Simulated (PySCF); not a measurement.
Gas-phase reaction: TiCl₄ + 2 Br₂ ⇌ TiBr₄ + 2 Cl₂

Method: PySCF energies plus ideal-gas RRHO corrections (1 bar). † marks an energy on the PBE0/def2-TZVP geometry and frequencies. All species are closed-shell singlets. Br: all electrons, no relativistic terms.

PBE0/def2-QZVP† gives ΔH°(298 K) = 156 kJ.

Task: What do ωB97M-V/def2-TZVP†, PBE0/def2-SVP†, r2SCAN/def2-TZVP† give?

Result: ωB97M-V/def2-TZVP†: 161 kJ; PBE0/def2-SVP†: 189 kJ; r2SCAN/def2-TZVP†: 156 kJ. For scale, ΔH°(298 K) is 156 kJ at this level, 161 kJ at ωB97M-V/def2-TZVP†, and runs from 120 to 189 kJ over the 18 levels computed.
